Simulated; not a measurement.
Ga(H)(Me)(vinyl) (C3H7Ga), SMILES [GaH]([CH3])[CH]=C.

Geometry: r2SCAN-D4/def2-SVP. The structure was generated by enumeration; whether it is a known compound was not checked. One conformer was computed; it need not be the lowest.

Two levels are set side by side: PBE/def2-SVPD and CAM-B3LYP/def2-SVPD. Energy differences of separate SCF runs at the same geometry; the states with an electron removed or added have multiplicity 2 and 2. Differences are taken from unrounded values.

```json
[
 {"quantity": "vertical ionisation energy (eV)", "CAM-B3LYP": "9.94"},
 {"quantity": "vertical singlet–triplet gap (eV)", "CAM-B3LYP": "3.95"}
]
```

Q: What does PBE give, and how far is it from CAM-B3LYP? (An estimate is asked for; the answer gives what the named calculation found.)

A: 
```
quantity                            PBE  PBE minus CAM-B3LYP
---------------------------------  ----  -------------------
vertical ionisation energy (eV)    9.46                -0.47
vertical singlet–triplet gap (eV)  3.99                 0.04
```
